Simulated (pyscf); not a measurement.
F–SiH(SiH₃)–GeH₃ (SMILES F[SiH]([SiH3])[GeH3]) + H₂ (SMILES [H][H]) + HF (SMILES F) -> H₃Si–SiH₂–GeH₃ (SMILES [SiH3][SiH2][GeH3]) + HF (SMILES F) + HF (SMILES F), a multi-bond step (singlet surface; F–Si, H–H, F–H broken, H–Si, F–H, F–H formed). Single points on ωB97X-D3(BJ)/def2-SVP structures (PySCF, gas phase). Energies in eV from the separated reactants.

Small-basis levels: PySCF, no dispersion term, spherical d functions. AM1 to PM7: differences of heats of formation from MOPAC, which are fitted to 298 K values and so differ in kind from electronic energies by zero-point and thermal terms. GFN2-xTB: tblite. Cost: rough CPU time at the saddle relative to B3LYP/6-31G*+LANL2DZ, from one job on a shared machine.

```tsv
level	barrier	reaction energy	cost
HF/STO-3G	3.49	+0.53	0.05
SVWN5/6-31G*+LANL2DZ	[?]	+1.31	1.0
PBE/6-31G*+LANL2DZ	1.40	+1.33	2
B3LYP/STO-3G	0.96	+1.12	0.8
B3LYP/6-31G*+LANL2DZ	[?]	+1.38	1
PBE/def2-SVP	1.12	+0.95	2
B3LYP/def2-SVP	1.64	+0.98	2
GFN2-xTB	2.36	+1.40	–
PM3	4.60	+1.51	–
ωB97M-D3(BJ)/def2-TZVP	[?]	+0.97	–
```

Problem. What belongs in the gaps?

Solution. 
- SVWN5/6-31G*+LANL2DZ, barrier: 0.55
- B3LYP/6-31G*+LANL2DZ, barrier: 1.93
- ωB97M-D3(BJ)/def2-TZVP, barrier: 2.05

Against the last row the barrier runs from -1.49 (SVWN5/6-31G*+LANL2DZ) to +2.55 eV (PM3). At SVWN5/6-31G*+LANL2DZ, B3LYP/STO-3G this geometry lies under one side, so the entry may be no barrier of that level: it is a single point on another level's saddle. ωB97M-D3(BJ)/def2-TZVP has limits of its own. On the reactant side the descent ends in a complex (not fully relaxed), 0.29 eV under the separated species and 2.37 eV under the saddle at ωB97X-D3(BJ)/def2-TZVP. On the product side the descent ends in a bound adduct, 0.39 eV under the separated species and 1.49 eV under the saddle at ωB97X-D3(BJ)/def2-TZVP. One saddle was located; it need not be the lowest between these sides. In the def2 sets elements up to Kr have no core potential.
